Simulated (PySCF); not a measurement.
Gas-phase reaction: 4 SO + 3 HF = 3 SH + 2 O2 + SF3

Energies from PySCF, thermal terms from the rigid-rotor harmonic-oscillator model, ideal gas at 1 bar. Table values come from the NASA 1993 polynomials. After a fit of one offset per element over all species, the range-separated, M06-2X, PBE0/def2-QZVP and CCSD(T)/def2-TZVPP enthalpies, where run, lie to one side of the table for SF3 (+47 kJ/mol): a fault of the table's entry, another state or a shared error of the levels is possible; this was not checked at source. S°(298 K) at PBE0/def2-TZVP differs from the NASA 1993 table for SF3 (+10 J/mol/K); whether the harmonic model or the table's entry is off was not settled. † marks an energy on the PBE0/def2-TZVP geometry and frequencies; other levels use their own. MP2 and CCSD(T) freeze the core. Open shells (unrestricted): SO (multiplicity 3), SH (multiplicity 2, electronic degeneracy 4), O2 (multiplicity 3), SF3 (multiplicity 2); the rest are closed-shell singlets. Spin-orbit splitting is ignored; it lowers the true energy and changes the entropy of SH. MP2 isn't extrapolated to the basis-set limit; its ΔH°(298 K) is 693.3 kJ in def2-SVP and 813.4 kJ in def2-TZVPP. CCSD(T) isn't extrapolated to the basis-set limit; its ΔH°(298 K) is 641.9 kJ in def2-SVP and 757.4 kJ in def2-TZVPP. The harmonic model lacks anharmonicity and excited electronic states, which grow with temperature; levels with a mode under 35 cm⁻¹ are left out. The table's entry may be an old estimate for SO, SH, SF3 (not checked at source).

```json
[
 {"level": "table", "ΔH°(298 K), kJ": "712.6", "minus table": "-", "ΔG°(1600 K), kJ": "897.4"},
 {"level": "CCSD(T)/def2-TZVPP†", "ΔH°(298 K), kJ": "757.4", "minus table": "44.8", "ΔG°(1600 K), kJ": "920.7"},
 {"level": "HF/def2-TZVP†", "ΔH°(298 K), kJ": "647.0", "minus table": "-65.6", "ΔG°(1600 K), kJ": "810.3"},
 {"level": "MP2/def2-TZVPP†", "ΔH°(298 K), kJ": "813.4", "minus table": "100.8", "ΔG°(1600 K), kJ": "976.7"},
 {"level": "PBE/def2-SVP", "ΔH°(298 K), kJ": "557.9", "minus table": "-154.7", "ΔG°(1600 K), kJ": "714.7"},
 {"level": "PBE0/def2-QZVP†", "ΔH°(298 K), kJ": "709.0", "minus table": "-3.6", "ΔG°(1600 K), kJ": "872.3"},
 {"level": "PBE0/def2-TZVP", "ΔH°(298 K), kJ": "682.9", "minus table": "-29.7", "ΔG°(1600 K), kJ": "846.1"}
]
```
